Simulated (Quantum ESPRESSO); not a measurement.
Worked example: self-consistent single point of Li3Au (P1, 4 atoms in the cell) in Quantum ESPRESSO

Computed with PBEsol, GBRV 1.5 ultrasoft (PBESOL) pseudopotentials (plane waves; Quantum ESPRESSO 7.5).

The input file:

```fortran
&control
 calculation = 'scf',
 prefix = 'run',
 outdir = './work',
 pseudo_dir = './',
 tprnfor = .true.,
 tstress = .true.,
/
&system
 ibrav = 0,
 nat = 4,
 ntyp = 2,
 ecutwfc = 40,
 ecutrho = 320,
 occupations = 'smearing',
 smearing = 'gaussian',
 degauss = 0.0073499,
/
&electrons
 conv_thr = 1e-10,
 mixing_beta = 0.4,
/
ATOMIC_SPECIES
Li     6.9400  li_pbesol_v1.4.uspp.F.UPF
Au   196.9666  au_pbesol_v1.uspp.F.UPF
CELL_PARAMETERS angstrom
  -2.0260500000     2.0260500000     3.8010700000
   2.0260500000    -2.0260500000     3.8010700000
   2.0260500000     2.0260500000    -3.8010700000
ATOMIC_POSITIONS crystal
Li    0.7456460000    0.2544640000    0.4876120000
Li    0.2516250000    0.7433250000    0.5119950000
Li    0.5114010000    0.4865270000   -0.0089130000
Au   -0.0086720000    0.0156840000    0.0093060000
K_POINTS automatic
7 7 8  0 0 0
```

The program printed (abridged):

```
     G-vector sticks info
     --------------------
     sticks:   dense  smooth     PW     G-vecs:    dense   smooth      PW
     Sum        1979     985    333                40701    14409    2801

     bravais-lattice index     =            0
     lattice parameter (alat)  =       8.9952  a.u.
     unit-cell volume          =     421.1752 (a.u.)^3
     number of atoms/cell      =            4
     number of atomic types    =            2
     number of electrons       =        20.00
     number of Kohn-Sham states=           14
     kinetic-energy cutoff     =      40.0000  Ry
     charge density cutoff     =     320.0000  Ry
     scf convergence threshold =      1.0E-10
     mixing beta               =       0.4000
     number of iterations used =            8  plain     mixing
     Exchange-correlation= SLA  PW   PSX  PSC
                           (   1   4  10   8   0   0   0)

     crystal axes: (cart. coord. in units of alat)
               a(1) = (  -0.425638   0.425638   0.798539 )
               a(2) = (   0.425638  -0.425638   0.798539 )
               a(3) = (   0.425638   0.425638  -0.798539 )

     reciprocal axes: (cart. coord. in units 2 pi/alat)
               b(1) = (  0.000000  1.174707  0.626143 )
               b(2) = (  1.174707  0.000000  0.626143 )
               b(3) = (  1.174707  1.174707  0.000000 )

     ./li_pbesol_v1.4.uspp.F.UPF
     Pseudo is Ultrasoft, Zval =  3.0
     Using radial grid of  751 points,  5 beta functions with:
     Q(r) pseudized with 10 coefficients,  rinner =    1.150   1.150   1.150

     ./au_pbesol_v1.uspp.F.UPF
     Pseudo is Ultrasoft + core correction, Zval = 11.0
     Using radial grid of  985 points,  7 beta functions with:
     Q(r) pseudized with  6 coefficients,  rinner =    1.900   1.900   1.900
                                                       1.900   1.900   1.900
                                                       1.900

     atomic species   valence    mass     pseudopotential
     Li                3.00     6.94000     Li( 1.00)
     Au               11.00   196.96660     Au( 1.00)

     No symmetry found

   Cartesian axes

     site n.     atom                  positions (alat units)
         1        Li     tau(   1) = (  -0.0015195   0.4166119   0.4092496  )
         2        Li     tau(   2) = (   0.4272108   0.0086383   0.3856584  )
         3        Li     tau(   3) = (  -0.0143810   0.0067936   0.8040018  )
         4        Au     tau(   4) = (   0.0143278  -0.0064059  -0.0018318  )

     number of k points=   717  Gaussian smearing, width (Ry)=  0.0073

     Number of k-points >= 100: set verbosity='high' to print them.

     Dense  grid:    40701 G-vectors     FFT dimensions: (  54,  54,  54)

     Smooth grid:    14409 G-vectors     FFT dimensions: (  40,  40,  40)

     Initial potential from superposition of free atoms

     starting charge      18.6475, renormalised to      20.0000

     Self-consistent Calculation

     iteration #  1     ecut=    40.00 Ry     beta= 0.40
     Davidson diagonalization with overlap
     ethr =  1.00E-02,  avg # of iterations =  2.2

     total energy              =    -155.74871041 Ry
     estimated scf accuracy    <       5.37919231 Ry

     iteration #  2     ecut=    40.00 Ry     beta= 0.40
     Davidson diagonalization with overlap
     ethr =  1.00E-02,  avg # of iterations =  3.0

     total energy              =    -157.91615510 Ry
     estimated scf accuracy    <       1.58900976 Ry

     iteration #  3     ecut=    40.00 Ry     beta= 0.40
     Davidson diagonalization with overlap
     ethr =  7.95E-03,  avg # of iterations =  1.0

     total energy              =    -157.87814019 Ry
     estimated scf accuracy    <       0.27691713 Ry

   [... 8 blocks of this kind left out ...]

     iteration # 12     ecut=    40.00 Ry     beta= 0.40
     Davidson diagonalization with overlap
     ethr =  7.97E-12,  avg # of iterations = 10.0

     total energy              =    -157.96383541 Ry
     estimated scf accuracy    <          2.6E-10 Ry

     iteration # 13     ecut=    40.00 Ry     beta= 0.40
     Davidson diagonalization with overlap
     ethr =  1.29E-12,  avg # of iterations =  1.9

     End of self-consistent calculation

     Number of k-points >= 100: set verbosity='high' to print the bands.

     the Fermi energy is     5.4916 ev

!    total energy              =    -157.96383541 Ry
     estimated scf accuracy    <          3.2E-11 Ry
     smearing contrib. (-TS)   =      -0.00048050 Ry
     internal energy E=F+TS    =    -157.96335492 Ry

     The total energy is F=E-TS. E is the sum of the following terms:
     one-electron contribution =     -35.96261443 Ry
     hartree contribution      =      25.70115496 Ry
     xc contribution           =     -71.84417740 Ry
     ewald contribution        =     -75.85771804 Ry

     convergence has been achieved in  13 iterations

     Forces acting on atoms (cartesian axes, Ry/au):

     atom    1 type  1   force =     0.00229268    0.00604892   -0.00352047
     atom    2 type  1   force =     0.00030288   -0.00610865    0.00631013
     atom    3 type  1   force =     0.00581247   -0.00328987   -0.00302369
     atom    4 type  2   force =    -0.00840802    0.00334960    0.00023404

     Total force =     0.016346     Total SCF correction =     0.000004

          total   stress  (Ry/bohr**3)                   (kbar)     P=      -11.09
  -0.00006661  -0.00000586   0.00000067           -9.80       -0.86        0.10
  -0.00000586  -0.00005510  -0.00000992           -0.86       -8.10       -1.46
   0.00000067  -0.00000992  -0.00010452            0.10       -1.46      -15.38

   JOB DONE.
```

The run converged in 13 iterations.

The starting cell comes from a database of computed structures (which also holds hypothetical and non-ambient phases and stackings), without a prior relaxation at this level. Its atoms were displaced at random from the sites of space group no. 139.

Cost on one core of a shared machine: roughly 7 min.
